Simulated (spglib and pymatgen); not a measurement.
Space group R-3, hexagonal axes (No. 148); a = b = 5.608 Å, c = 13.855 Å, α = β = 90.00°, γ = 120.00°

| atom | site | symmetry | x | y | z |
|---|---|---|---|---|---|
| Zr | 3b | -3. | 0.0000 | 0.0000 | 0.5000 |
| Co | 3a | -3. | 0.0000 | 0.0000 | 0.0000 |
| F | 18f | 1 | 0.1067 | 0.3349 | 0.0828 |

Q: Expand the sites to the full conventional cell.

A: 24 atoms, in fractional coordinates:

```tsv
atom	x	y	z
Zr	0.0000	0.0000	0.5000
Zr	0.3333	0.6667	0.1667
Zr	0.6667	0.3333	0.8333
Co	0.0000	0.0000	0.0000
Co	0.3333	0.6667	0.6667
Co	0.6667	0.3333	0.3333
F	0.0016	0.5615	0.2505
F	0.1051	0.7734	0.5839
F	0.1067	0.3349	0.0828
F	0.2266	0.3318	0.5839
F	0.2282	0.8933	0.0828
F	0.3318	0.1051	0.4161
F	0.3349	0.2282	0.9172
F	0.4385	0.4400	0.2505
F	0.4400	0.0016	0.7495
F	0.5600	0.9984	0.2505
F	0.5615	0.5600	0.7495
F	0.6651	0.7718	0.0828
F	0.6682	0.8949	0.5839
F	0.7718	0.1067	0.9172
F	0.7734	0.6682	0.4161
F	0.8933	0.6651	0.9172
F	0.8949	0.2266	0.4161
F	0.9984	0.4385	0.7495
```

Coordinates from mp-556360 of the Materials Project (computed, not measured). By spglib and pymatgen, symprec 0.01 Å.
